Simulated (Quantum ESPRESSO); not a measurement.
# Quadrupole interaction in Ba₂PCl

```
CELL_PARAMETERS angstrom
      2.34059     1.35134     7.57533
     -2.34059     1.35134     7.57533
      0.00000    -2.70268     7.57533
ATOMIC_POSITIONS crystal
  Ba 0.75860 0.75860 0.75860
  Ba 0.24140 0.24140 0.24140
  P  0.50000 0.50000 0.50000
  Cl 0.00000 0.00000 0.00000
```
The geometry is a computed Materials Project entry, not a measured one. It is Ba2PCl in R-3m; whether this form has been observed was not checked. Stability against distortions was not tested.

Convention: |Vzz| is the largest principal value, η_Q = (Vxx − Vyy)/Vzz, |C_Q| = |eQVzz/h|. Cores are frozen. Against all-electron runs on small test molecules, this scheme's |Vzz| missed by −3 to −9 % on Cl. Ba, P had no test against all-electron runs. Spin–orbit coupling is left out, a limit on Ba.

Quadrupole moments taken as inputs (sizes, barn, from the tables of PySCF and pymatgen): ¹³⁷Ba 0.245, ³⁵Cl 0.0817.

What do the calculations give at each independent site (field gradients by a PBE PAW density (pw.x of a modified build of Quantum ESPRESSO, JTH datasets) with the all-electron reconstruction of Petrilli and co-workers, 25 Ha, k-mesh 6×6×6 through Γ)?


| site | site symmetry | Vzz (a.u.) | η_Q | ∣C_Q∣ (MHz) |
|---|---|---|---|---|
| Ba (atoms 1, 2) | 3m | 0.496 | 0.00 | 28.6 (¹³⁷Ba) |
| P (atom 3) | -3m | 0.098 | 0.00 | – |
| Cl (atom 4) | -3m | -0.101 | 0.00 | 1.93 (³⁵Cl) |
